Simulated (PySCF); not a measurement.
A structure optimised at B3LYP-D3(BJ)/def2-SVP, used in a PySCF frequency run:

```
B
O 1 1.3561
H 2 0.9668 1 112.85
O 1 1.3599 2 120.20 3 2.03
H 4 0.9644 1 114.72 2 -178.27
S 1 1.8497 2 118.93 3 -177.96
Si 6 2.1496 1 100.15 2 5.80
H 7 1.4803 6 112.11 1 -53.98
H 7 1.4840 8 111.45 2 164.07
Cl 7 2.0781 8 108.40 9 118.67
```
Charge 0, spin multiplicity 1.

Question: Write its SMILES and formula.

Answer: OB(O)S[SiH2]Cl, BClH4O2SSi

Question: What are its rotational constants (standard atomic weights)?

Answer: 3.0726, 1.0924, 0.92335 GHz
